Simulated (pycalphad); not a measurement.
Phase fractions of Al-11.01Zr (wt.%)

Computed with pycalphad from the COST 507 light-alloy database (1999), at 1 atm. The data set is of 1999 and partly superseded. Amounts are mole fractions of atoms. Diffusion is slow at the low end, where real alloys seldom reach equilibrium.

| T (K) | liquid | AL3ZR | fcc |
|---|---|---|---|
| 1625 | 1.000 | - | - |
| 1550 | 0.998 | 0.002 | - |
| 1475 | 0.947 | 0.053 | - |
| 1400 | 0.914 | 0.086 | - |
| 1325 | 0.892 | 0.108 | - |
| 1250 | 0.879 | 0.121 | - |
| 1175 | 0.870 | 0.130 | - |
| 1100 | 0.865 | 0.135 | - |
| 1025 | 0.862 | 0.138 | - |
| 950 | 0.860 | 0.140 | - |
| 875 | - | 0.139 | 0.861 |
| 800 | - | 0.140 | 0.860 |
| 725 | - | 0.141 | 0.859 |
| 650 | - | 0.141 | 0.859 |
| 575 | - | 0.141 | 0.859 |
| 500 | - | 0.141 | 0.859 |

Database names, with the compositions (at.%) that they take in these runs: AL3ZR: Al 75 Zr 25.
